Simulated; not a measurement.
HS, SMILES `[SH+]` (lower triplet) (charge 1, multiplicity 3). The linear singlet lies higher and needs more than one determinant, so no gap is given.

Z-matrix (Å, degrees):
```
S
H 1 1.3711
```
Charge +1, spin multiplicity 3.

**Question.** Give the natural occupations of the active orbitals, the CASSCF energy and the corrected energy for frozen-core fic-MRCISD+Q@CASSCF(4e,4o)/cc-pVTZ // B3LYP-D3(BJ)/def2-TZVP.

**Answer.** 
| Item | Result |
|---|---|
| natural occupations | 1.97, 1.00, 1.00, 0.03 |
| CASSCF energy | -397.7787 Ha |
| corrected energy | -397.9129 Ha |
| weight of the reference | 0.943 |
